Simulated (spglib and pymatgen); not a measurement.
Space group Pnma (No. 62); a = 14.350 Å, b = 4.117 Å, c = 5.794 Å, α = β = γ = 90.00°

```tsv
atom	site	symmetry	x	y	z
Na	4c	.m.	0.3783	0.2500	0.3463
C	4c	.m.	0.1264	0.2500	0.4408
S	4c	.m.	0.1775	0.2500	0.1886
N	4c	.m.	0.0911	0.2500	0.6264
```

Problem. Describe the stacking of atomic layers parallel to (010) and the surface mesh of an ideal cut.

Solution. Surface mesh 5.794 Å × 14.350 Å, angle 90.0°, area 83.14 Å². The stacking repeats (up to a lateral shift) every 4.117 Å. Layers (atoms within 0.1 Å grouped), per mesh:

| layer | height (Å) | atoms | gap to next (Å) |
|---|---|---|---|
| 1 | 0.00 | C2 N2 Na2 S2 | 2.06 |
| 2 | 2.06 | C2 N2 Na2 S2 | 2.06 |

The structure is the DFT-relaxed one (GGA, GGA+U or r2SCAN) of Materials Project entry mp-556012. By spglib and pymatgen, symprec 0.01 Å.
